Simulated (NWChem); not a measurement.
Molecule: C₂H₆O₂Si; SMILES C[SiH2]OC=O

```xyz
11

C     -0.3308     2.3912     0.0000
Si     0.4929     0.7092     0.0000
O     -0.8197    -0.4080     0.0000
C     -0.5638    -1.7248     0.0000
O      0.5386    -2.2188     0.0000
H      0.4227     3.1879     0.0000
H     -0.9610     2.5231     0.8863
H     -0.9610     2.5231    -0.8863
H      1.3117     0.5019    -1.2186
H      1.3117     0.5019     1.2186
H     -1.4994    -2.3049     0.0000
```
Atoms are numbered in this order, from 1.

Results from NWChem. Pople sets run with spherical d functions. The geometry was optimised at B3LYP/6-31G* (spherical d). Atomic charges in e: unrestrained fits to the electrostatic potential beside Mulliken populations; buried atoms are poorly determined by the fit.

For level B3LYP/def2-SVP:

| Item | Value |
|---|---|
| Mulliken C1 | -0.25 |
| ESP Si2 | 0.78 |
| Mulliken Si2 | 0.62 |
| Mulliken O3 | -0.41 |
| Mulliken C4 | 0.30 |
| Mulliken O5 | -0.24 |

Problem. What are these values for level Hartree-Fock/6-31G*?

Solution. The Mulliken C1 comes out as -0.81 and the ESP Si2 is 0.93. The Mulliken Si2 is 1.04 and the Mulliken O3 is -0.76. The Mulliken C4 comes out as 0.61. The Mulliken O5 is -0.54.
